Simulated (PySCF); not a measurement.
Si(H)(F)(vinyl)(NH2) (C₂H₆FNSi), SMILES C=C[SiH](N)F. Coordinates come from a ωB97X-D3(BJ)/def2-SVP optimisation. The structure was generated by enumeration, and PubChem lists no compound with its InChIKey, so it may never have been made. Other conformers were not sampled.

Level of theory: PySCF with ωB97X-D3(BJ)/def2-SVP.

Harmonic wavenumbers (cm⁻¹): 91, 177, 225, 289, 329, 413, 420, 525, 681, 747, 831, 894, 906, 951, 1017, 1031, 1056, 1287, 1428, 1552, 1709, 2293, 3151, 3178, 3251, 3624, 3722. Rotational constants (GHz): 5.888, 3.050, 2.288; symmetry number 1.

**Question.** Work out the zero-point energy and the ideal-gas rigid-rotor harmonic-oscillator thermochemistry at 298.15 K and 1 atm.

**Answer.** ZPE = ½ Σ hcν = ½ × 35778 cm⁻¹ = 51.15 kcal/mol. H − E(el) = 56.06 kcal/mol. Entropy in cal/(mol K): translation 39.44, rotation 26.46, vibration 14.52, total 80.43. G − E(el) = 32.08 kcal/mol. Cp = 25.97 cal/(mol K). Modes under 150 cm⁻¹ make the vibrational entropy uncertain.
